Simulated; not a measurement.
A self-consistent single point of PbO2 (Cmm2, 6 atoms in the cell) with the unnamed code.

Computed with PBE (plane waves, PAW; the unnamed code).

```
PbO2
1.0
    4.97488     0.00000     0.00000
    0.00000     4.97488     0.00000
    0.00000     0.00000     3.40017
Pb O
2 4
Cartesian
  0.00000   0.00000   0.05000
  2.48744   2.48744   1.70009
  1.52729   1.52729   0.00000
  4.01473   0.96015   1.70009
  0.96015   4.01473   1.70009
  3.44759   3.44759   0.00000
```

Reference input (self-consistent single point, DFT, PBE, plane waves, default PAW files): basis.ecutwfc = 30.9 Ry; kpoints.mp_grid.grid = 7 7 10; hamiltonian.xc = pbe; hamiltonian.pseudopotentials = {kind: paw} (the program's default PAW files); scf.occupations.method = fermi_dirac; scf.occupations.width = 0.0073 Ry. This run's input differs from it in these lines:

Input for the unnamed code:
```diff
@@ -16,3 +16,4 @@
   mp_grid:
-    grid: [7, 7, 10]
+    grid: [4, 4, 6]
+    shift: [0.5, 0.5, 0.5]
 hamiltonian:
```

Output, abridged:

```
SCF iter   1: F=—  HF=-26077.339914 eV  |F-HF|=—  |Δ(HF+E_count)|=         —  Δρ=3.46e-3  dr2=7.30e-3  ethr=1.77e-3  ⟨swp⟩=6.1  Hψ=2562  notcnv=0  defer=1
all-band conjugate gradients solve this SCF's bands
preconditioner: auto → Resta (q_TF=auto, 2.518 Å⁻¹)
SCF iter   2: F=—  HF=-26077.340206 eV  |F-HF|=—  |Δ(HF+E_count)|=   2.92e-4  Δρ=1.53e-3  dr2=1.02e-3  ethr=1.40e-5  ⟨swp⟩=2.0  Hψ=1209  notcnv=0  defer=2
   [... lines left out ...]
SCF iter   4: F=—  HF=-26077.340644 eV  |F-HF|=—  |Δ(HF+E_count)|=   1.90e-4  Δρ=1.27e-4  dr2=1.40e-5  ethr=7.18e-7  ⟨swp⟩=2.1  Hψ=837  notcnv=0  defer=2
SCF iter   5: F=—  HF=-26077.340477 eV  |F-HF|=—  |Δ(HF+E_count)|=   1.67e-4  Δρ=1.05e-4  dr2=8.84e-6  ethr=2.69e-8  ⟨swp⟩=2.4  Hψ=1079  notcnv=0  defer=2
SCF iter   6: F=—  HF=-26077.340476 eV  |F-HF|=—  |Δ(HF+E_count)|=   9.30e-7  Δρ=3.87e-5  dr2=1.16e-6  ethr=1.70e-8  ⟨swp⟩=2.0  Hψ=735  notcnv=0  defer=2
SCF iter   7: F=-26077.340476 eV  HF=-26077.340476 eV  |F-HF|=2.53e-8  |Δ(HF+E_count)|=   2.41e-7  Δρ=7.22e-6  dr2=4.98e-8  ethr=1.92e-10  ⟨swp⟩=9.3  Hψ=3315  notcnv=0
SCF 1 converged in 7 iterations: F = -26077.340476 eV  dr2 = 4.98e-8
Free energy (F): -26077.340476 eV
Internal energy: -26077.325870 eV  (E = F + TS)
E sigma→0 (E₀):  -26077.333173 eV
Entropy (-TS):   -0.014606 eV (-2.434 meV/atom)
Fermi energy:    8.280677 eV
--- Forces (eV/Å), atoms counted from 1 ---
  atom   1  Pb     0.00000000     0.00000000    -0.76288698
  atom   2  Pb    -0.00000000    -0.00000000    -0.00397054
  atom   3  O     -0.00978265    -0.00978265     0.00072783
  atom   4  O     -0.03668026     0.03668026     0.38270180
  atom   5  O      0.03668026    -0.03668026     0.38270180
  atom   6  O      0.00978265     0.00978265     0.00072783
--- Stress (GPa, compression-positive) ---
        6.935289      -0.133242      -0.000000
       -0.133242       6.935289      -0.000000
       -0.000000      -0.000000       8.417922
  P = ⅓ Tr σ = 7.4295 GPa (74.295 kbar)
  The stress holds the Pulay correction. Without it, at fixed plane waves, as pw.x and ABINIT print it: P = 6.8616 GPa
```

The run converged in 7 iterations. Against the reference run the free energy goes up by 1.3 meV/atom, the pressure hardly changes (7.50 to 7.43 GPa) and the largest force hardly changes (0.764 to 0.763 eV/Å).

The starting cell has typed, rounded lattice constants, without a prior relaxation at this level. Its lattice was rescaled by up to half a per cent. One atom was moved a little off its site on purpose. The unnamed code's pressure includes its estimate of the finite-basis (Pulay) stress. Without the estimate this run gives 6.86 GPa.
